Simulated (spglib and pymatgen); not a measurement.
```
CELL_PARAMETERS angstrom
     -4.39822     4.39822     4.39822
      4.39822    -4.39822     4.39822
      4.39822     4.39822    -4.39822
ATOMIC_POSITIONS crystal
  Er 0.29439 0.29439 0.00000
  Er 0.70561 0.70561 0.00000
  Er 0.00000 0.29439 0.29439
  Er 0.00000 0.70561 0.70561
  Er 0.29439 0.00000 0.29439
  Er 0.70561 0.00000 0.70561
  Al 0.50000 0.50000 0.50000
  Al 0.50000 0.00000 0.00000
  Al 0.00000 0.00000 0.50000
  Al 0.00000 0.50000 0.00000
  Ni 0.66607 0.00000 0.33393
  Ni 0.33393 0.00000 0.66607
  Ni 0.00000 0.66607 0.33393
  Ni 0.00000 0.33393 0.66607
  Ni 0.66607 0.33214 0.66607
  Ni 0.33393 0.66786 0.33393
  Ni 0.33214 0.66607 0.66607
  Ni 0.66786 0.33393 0.33393
  Ni 0.33393 0.66607 0.00000
  Ni 0.66607 0.33393 0.00000
  Ni 0.66607 0.66607 0.33214
  Ni 0.33393 0.33393 0.66786
```

Question: Convert this structure to an XYZ file.

Answer: 
```xyz
22
Lattice="-4.3982 4.3982 4.3982 4.3982 -4.3982 4.3982 4.3982 4.3982 -4.3982" Properties=species:S:1:pos:R:3 pbc="T T T"
Er     0.0000     0.0000     2.5896
Er     0.0000     0.0000     6.2069
Er     2.5896     0.0000     0.0000
Er     6.2069     0.0000     0.0000
Er     0.0000     2.5896     0.0000
Er     0.0000     6.2069     0.0000
Al     2.1991     2.1991     2.1991
Al    -2.1991     2.1991     2.1991
Al     2.1991     2.1991    -2.1991
Al     2.1991    -2.1991     2.1991
Ni    -1.4608     4.3982     1.4608
Ni     1.4608     4.3982    -1.4608
Ni     4.3982    -1.4608     1.4608
Ni     4.3982     1.4608    -1.4608
Ni     1.4608     4.3982     1.4608
Ni     2.9374     0.0000     2.9374
Ni     4.3982     1.4608     1.4608
Ni     0.0000     2.9374     2.9374
Ni     1.4608    -1.4608     4.3982
Ni    -1.4608     1.4608     4.3982
Ni     1.4608     1.4608     4.3982
Ni     2.9374     2.9374     0.0000
```

Structure: Materials Project mp-17141, relaxed with DFT. (spglib and pymatgen; tolerance 0.01 Å.)
